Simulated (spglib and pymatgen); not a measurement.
```cif
data_Ga64Ru28Sc24
_chemical_formula_sum 'Sc24 Ga64 Ru28'
_space_group_name_H-M_alt 'Fm-3m'
_space_group_IT_number 225
_space_group_name_Hall '-F 4 2 3'
_cell_length_a 12.33684
_cell_length_b 12.33684
_cell_length_c 12.33684
_cell_angle_alpha 90.000
_cell_angle_beta 90.000
_cell_angle_gamma 90.000
loop_
_atom_site_label
_atom_site_type_symbol
_atom_site_symmetry_multiplicity
_atom_site_Wyckoff_symbol
_atom_site_fract_x
_atom_site_fract_y
_atom_site_fract_z
_atom_site_occupancy
Sc1 Sc 24 e 0.00000 0.00000 0.22546 1
Ga1 Ga 32 f 0.15499 0.15499 0.15499 1
Ga2 Ga 32 f 0.37519 0.37519 0.37519 1
Ru1 Ru 24 d 0.00000 0.25000 0.25000 1
Ru2 Ru 4 b 0.50000 0.50000 0.50000 1
```

Problem. Decompose the zone-centre vibrations into irreducible representations and say which are IR or Raman active.

Solution. Point group m-3m, 29 atoms in the primitive cell, 87 modes. Γ = 3A1g + 3Eg + 3T1g + 5T2g + 3A2u + 3Eu + 10T1u + 5T2u. Acoustic: T1u. IR active: 9T1u. Raman active: 3A1g + 3Eg + 5T2g. Silent: 3T1g + 3A2u + 3Eu + 5T2u. (Labels as in phonopy's character tables, standard setting.)

The structure is the DFT-relaxed one (GGA, GGA+U or r2SCAN) of Materials Project entry mp-979260. Analysis: spglib and pymatgen, 0.01 Å.
